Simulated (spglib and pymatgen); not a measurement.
Ca2SnGe2 in P4/mbm

```cif
data_Ca4Ge4Sn2
_chemical_formula_sum 'Ca4 Sn2 Ge4'
_space_group_name_H-M_alt 'P4/mbm'
_space_group_IT_number 127
_space_group_name_Hall '-P 4 2ab'
_cell_length_a 7.41229
_cell_length_b 7.41229
_cell_length_c 4.47430
_cell_angle_alpha 90.000
_cell_angle_beta 90.000
_cell_angle_gamma 90.000
loop_
_atom_site_label
_atom_site_type_symbol
_atom_site_symmetry_multiplicity
_atom_site_Wyckoff_symbol
_atom_site_fract_x
_atom_site_fract_y
_atom_site_fract_z
_atom_site_occupancy
Ca1 Ca 4 h 0.17723 0.32277 0.50000 1
Sn1 Sn 2 a 0.00000 0.00000 0.00000 1
Ge1 Ge 4 g 0.38171 0.11829 0.00000 1
```

Problem. Do the factor-group analysis of the Γ-point phonons.

Solution. Point group 4/mmm, 10 atoms in the primitive cell, 30 modes. Γ = 2A1g + 2A2g + 2B1g + 2B2g + 2Eg + A1u + 3A2u + 2B1u + 6Eu. Acoustic: A2u + Eu. IR active: 2A2u + 5Eu. Raman active: 2A1g + 2B1g + 2B2g + 2Eg. Silent: 2A2g + A1u + 2B1u. (Labels as in phonopy's character tables, standard setting.)

Coordinates from mp-1078274 of the Materials Project (computed, not measured). By spglib and pymatgen, symprec 0.01 Å.
